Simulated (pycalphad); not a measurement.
CALPHAD calculation (pycalphad, COST 507 light-alloy database (1999)), 1 atm. The database dates from 1999; later assessments differ in places, in temperatures and in the compounds included.

Q: How does the equilibrium phase assembly of Zn-7.46Sn (at.%) change on cooling from 850 K to 310 K?

A: 
```
T (K)       phases above         phases below
-----  -----------------  -------------------
664.0             liquid    hcp (Zn) + liquid
471.7  hcp (Zn) + liquid  bct (Sn) + hcp (Zn)
```
Changes were sought between steps of 20 K, so a narrower field can be missed.
